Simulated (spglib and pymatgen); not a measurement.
Simulated powder pattern, Co Kα, λ = 1.79026 Å (kinematic, ideal powder, no thermal factors, no anomalous dispersion; the 14 strongest lines at most, above 1 %, up to 2θ = 90°):

```json
[
 {"2θ (°)": "30.83", "I/Imax (%)": "9.8"},
 {"2θ (°)": "35.43", "I/Imax (%)": "8.1"},
 {"2θ (°)": "40.37", "I/Imax (%)": "11"},
 {"2θ (°)": "45.58", "I/Imax (%)": "100"},
 {"2θ (°)": "46.96", "I/Imax (%)": "6.6"},
 {"2θ (°)": "49.00", "I/Imax (%)": "8.9"},
 {"2θ (°)": "49.68", "I/Imax (%)": "7.4"},
 {"2θ (°)": "54.78", "I/Imax (%)": "11"},
 {"2θ (°)": "57.23", "I/Imax (%)": "8.8"},
 {"2θ (°)": "57.27", "I/Imax (%)": "19"},
 {"2θ (°)": "63.62", "I/Imax (%)": "14"},
 {"2θ (°)": "67.51", "I/Imax (%)": "12"},
 {"2θ (°)": "81.70", "I/Imax (%)": "8.3"},
 {"2θ (°)": "83.26", "I/Imax (%)": "6.5"}
]
```

Task: To which candidate does the pattern belong?
A) Ce(P3Ru)4, Im-3 (No. 204), a = b = c = 8.0553 Å, α = β = γ = 90.00°
B) Ce2Fe12P7, P-6 (No. 174), a = b = 8.9866 Å, c = 3.7357 Å, α = β = 90.00°, γ = 120.00°
C) Eu(FeP3)4, Im-3 (No. 204), a = b = c = 7.7839 Å, α = β = γ = 90.00°
D) Tb(FeP3)4, Im-3 (No. 204), a = b = c = 7.7469 Å, α = β = γ = 90.00°

Result: B, Ce2Fe12P7, P-6 (No. 174), a = b = 8.9866 Å, c = 3.7357 Å, α = β = 90.00°, γ = 120.00°

Other candidates: Tb(FeP3)4, DFT-relaxed, Materials Project mp-21041; Eu(FeP3)4, DFT-relaxed, Materials Project mp-20856; Ce(P3Ru)4, DFT-relaxed, Materials Project mp-10069.

Structure: Materials Project mp-541196, relaxed with DFT. Analysis: spglib and pymatgen, 0.01 Å.
